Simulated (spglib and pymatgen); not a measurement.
PrNdAl6: hexagonal, a = 6.5438 Å, b = 6.5438 Å, c = 4.5990 Å, α = 90.00°, β = 90.00°, γ = 120.00°.

**Question.** Compute d for (031) and (-1 1 3) and their interplanar angle.

**Answer.** d(031) = 1.747 Å, d(-1 1 3) = 1.480 Å, angle between normals 60.8°; both lie in the zone [8 -1 3].

**Question.** Compute d for (-1 3 -2) and (203) and their interplanar angle.

**Answer.** d(-1 3 -2) = 1.567 Å, d(203) = 1.348 Å, angle between normals 122.3°; both lie in the zone [9 -1 -6].

**Question.** Give the spacings of the planes (2 2 -1) and (-2 2 3) and the angle between them.

**Answer.** d(2 2 -1) = 1.541 Å, d(-2 2 3) = 1.348 Å, angle between normals 107.1°; both lie in the zone [2 -1 2].

Coordinates from mp-1219721 of the Materials Project (computed, not measured). Analysis: spglib and pymatgen, 0.01 Å.
